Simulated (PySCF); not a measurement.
**Exercise with solution: oscillator strength and radiative lifetime**

Te(Cl)(SeH) (ClHSeTe), SMILES Cl[Te][SeH].

The structure is a stationary point at PBE0-D3(BJ)/def2-SVP. The def2 effective core potentials stand for the cores of Te; spin–orbit coupling is left out. Other conformers were not sampled.

TDA-M06-2X/def2-SVPD in PySCF 2.14.0 puts the first singlet state with f over 0.02 at 4.75 eV (vertical), with the transition dipole (0.383, -0.298, 0.085) in atomic units.

Task: Find the oscillator strength, the wavelength and the radiative lifetime that this transition would have in vacuum if emission retraced absorption.

Result: 
|μ|² = 0.2427 au, so |μ| = 1.25 D. ΔE = 4.75/27.211 = 0.1746 hartree. f = (2/3) ΔE |μ|² = 0.028 (the program prints 0.028).
λ = 1239.84/4.75 = 261 nm; ν = 38311 cm⁻¹.
Einstein's coefficient A = 0.6670 ν² f s⁻¹ (ν in cm⁻¹) = 2.8e7 s⁻¹, so τ = 1/A = 36 ns. This state is S4; the lower singlets have f = 0.000, 0.001, 0.009. The figure is the radiative limit of this one transition; relaxation, internal conversion, crossing to triplets and a medium change what is measured.
